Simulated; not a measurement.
Input and output of a self-consistent single point for In (I4/mmm, 1 atom in the cell) (unnamed code).

Method: PBE, harder PAW files (source: dft) (plane waves; the unnamed code).

The change in words: lattice scaled by 0.98; basis.ecutwfc: 420 eV → 1065 eV; hamiltonian.pseudopotentials: {kind: paw} (the program's default PAW files) → {kind: paw, source: dft}. Reference geometry:
```
CELL_PARAMETERS angstrom
     -1.62987     1.62987     2.48243
      1.62987    -1.62987     2.48243
      1.62987     1.62987    -2.48243
ATOMIC_POSITIONS crystal
  In 0.00000 0.00000 0.00000
```

Reference input (self-consistent single point, DFT, PBE, plane waves, PAW files): basis.ecutwfc = 420 eV; kpoints.mp_grid.grid = 14 14 14; hamiltonian.xc = pbe; hamiltonian.pseudopotentials = {kind: paw} (the program's default PAW files); scf.occupations.method = fermi_dirac; scf.occupations.width = 0.1 eV. This run's input differs from it in these lines:

Input for the unnamed code:
```diff
@@ -2,5 +2,5 @@
   lattice:
-    - [-1.629875, 1.629875, 2.482425]
-    - [1.629875, -1.629875, 2.482425]
-    - [1.629875, 1.629875, -2.482425]
+    - [-1.597278, 1.597278, 2.432776]
+    - [1.597278, -1.597278, 2.432776]
+    - [1.597278, 1.597278, -2.432776]
   atoms:
@@ -8,3 +8,3 @@
 basis:
-  ecutwfc: 420.0 eV
+  ecutwfc: 1065.0 eV
 kpoints:
@@ -13,3 +13,3 @@
   xc: pbe
-  pseudopotentials: { paw: { folder: ./paw }, kind: paw }
+  pseudopotentials: { kind: paw, source: dft }
 scf:
```

The program printed (abridged):

```
SCF iter   1: F=—  HF=-8967.227296 eV  |F-HF|=—  |Δ(HF+E_count)|=         —  Δρ=1.94e-2  dr2=1.10e-1  ethr=3.10e-3  ⟨swp⟩=4.6  Hψ=17487  notcnv=0
all-band conjugate gradients solve this SCF's bands
preconditioner: auto → Kerker (q_TF=auto, 2.653 Å⁻¹)
SCF iter   2: F=—  HF=-8967.200649 eV  |F-HF|=—  |Δ(HF+E_count)|=   2.66e-2  Δρ=1.02e-2  dr2=3.44e-2  ethr=5.23e-4  ⟨swp⟩=2.0  Hψ=6582  notcnv=0  defer=53
   [... lines left out ...]
SCF iter   4: F=—  HF=-8967.191617 eV  |F-HF|=—  |Δ(HF+E_count)|=   4.34e-4  Δρ=1.59e-3  dr2=2.50e-4  ethr=2.08e-5  ⟨swp⟩=2.0  Hψ=6543  notcnv=0  defer=58
SCF iter   5: F=—  HF=-8967.191633 eV  |F-HF|=—  |Δ(HF+E_count)|=   1.61e-5  Δρ=2.57e-4  dr2=8.73e-6  ethr=1.19e-6  ⟨swp⟩=2.1  Hψ=5084  notcnv=0  defer=58
SCF iter   6: F=—  HF=-8967.191643 eV  |F-HF|=—  |Δ(HF+E_count)|=   1.02e-5  Δρ=4.50e-5  dr2=3.67e-7  ethr=4.16e-8  ⟨swp⟩=2.7  Hψ=6046  notcnv=0  defer=58
SCF iter   7: F=-8967.191643 eV  HF=-8967.191643 eV  |F-HF|=7.04e-10  |Δ(HF+E_count)|=   1.53e-7  Δρ=8.64e-6  dr2=1.95e-8  ethr=4.76e-10  ⟨swp⟩=5.9  Hψ=16491  notcnv=0
SCF 1 converged in 7 iterations: F = -8967.191643 eV  dr2 = 1.95e-8
Free energy (F): -8967.191643 eV
Internal energy: -8967.178881 eV  (E = F + TS)
E sigma→0 (E₀):  -8967.185262 eV
Entropy (-TS):   -0.012762 eV (-12.762 meV/atom)
Fermi energy:    13.104566 eV
--- Forces (eV/Å), atoms counted from 1 ---
  atom   1  In     0.00000000     0.00000000    -0.00000000
--- Stress (GPa, compression-positive) ---
        4.698443       0.000000       0.000000
        0.000000       4.698443      -0.000000
        0.000000       0.000000       4.720913
  P = ⅓ Tr σ = 4.7059 GPa (47.059 kbar)
  The stress holds the Pulay correction. Without it, at fixed plane waves, as pw.x and ABINIT print it: P = 4.7043 GPa
```

The run converged in 7 iterations. Against the reference run the pressure goes from 1.60 to 4.71 GPa.

The starting cell has typed, rounded lattice constants, without a prior relaxation at this level. Its lattice was rescaled by up to half a per cent. For this run, on top of that: lattice scaled by 0.98. The unnamed code's pressure includes its estimate of the finite-basis (Pulay) stress.
